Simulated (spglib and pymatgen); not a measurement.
NdCoGe structure problem

A powder of NdCoGe is tetragonal.

Simulated powder pattern, Cu Kα, λ = 1.54184 Å (kinematic, ideal powder, no thermal factors, no anomalous dispersion; the 18 strongest lines at most, above 1 %, up to 2θ = 90°):

| 2θ (°) | I/Imax (%) |
|---|---|
| 13.52 | 14 |
| 24.81 | 29 |
| 27.23 | 15 |
| 29.44 | 56 |
| 32.52 | 25 |
| 34.45 | 63 |
| 40.53 | 100 |
| 42.12 | 68 |
| 49.50 | 9.1 |
| 50.88 | 11 |
| 55.50 | 31 |
| 60.50 | 7.8 |
| 60.52 | 27 |
| 61.09 | 22 |
| 69.25 | 10 |
| 75.91 | 30 |
| 76.47 | 27 |
| 87.14 | 8.8 |

Q: Index the lines and give the lattice centring and cell parameters.

A: Centring P, a = b = 4.291 Å, c = 6.550 Å, α = β = γ = 90.00°. Lines: 13.52° (001), 24.81° (101), 27.23° (002), 29.44° (110), 32.52° (111), 34.45° (102), 40.53° (112), 42.12° (200), 49.50° (211), 50.88° (202), 55.50° (212), 60.50° (203), 60.52° (104), 61.09° (220), 69.25° (310), 75.91° (312), 76.47° (214), 87.14° (322). The structure behind the pattern has space group P4/nmm, origin choice 1 (No. 129); the lines alone need not fix it.

Coordinates from mp-20531 of the Materials Project (computed, not measured). By spglib and pymatgen, symprec 0.01 Å.
